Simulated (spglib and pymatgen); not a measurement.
```
CELL_PARAMETERS angstrom
      0.00000     5.06931     5.06931
      5.06931     0.00000     5.06931
      5.06931     5.06931     0.00000
ATOMIC_POSITIONS crystal
  Cr 0.12500 0.12500 0.12500
  Cr 0.62500 0.12500 0.12500
  Cr 0.12500 0.12500 0.62500
  Cr 0.12500 0.62500 0.12500
  Ag 0.50000 0.50000 0.50000
  Ag 0.75000 0.75000 0.75000
  S  0.36100 0.36100 0.36100
  S  0.33300 0.88900 0.88900
  S  0.36100 0.36100 0.91700
  S  0.88900 0.33300 0.88900
  S  0.91700 0.36100 0.36100
  S  0.88900 0.88900 0.88900
  S  0.36100 0.91700 0.36100
  S  0.88900 0.88900 0.33300
```

Question: Give the reciprocal lattice vectors (with 2π) and the volume of the Brillouin zone.

Answer: rows in 1/Å:
```
-0.6197   0.6197   0.6197
 0.6197  -0.6197   0.6197
 0.6197   0.6197  -0.6197
```

Zone volume 0.9521 Å⁻³.

Question: Reduce the Γ-centred 8×8×8 Monkhorst–Pack mesh by symmetry and time reversal: how many points are left?

Answer: 29 of 512.

The structure is the DFT-relaxed one (GGA, GGA+U or r2SCAN) of Materials Project entry mp-1238827. By spglib and pymatgen, symprec 0.01 Å.
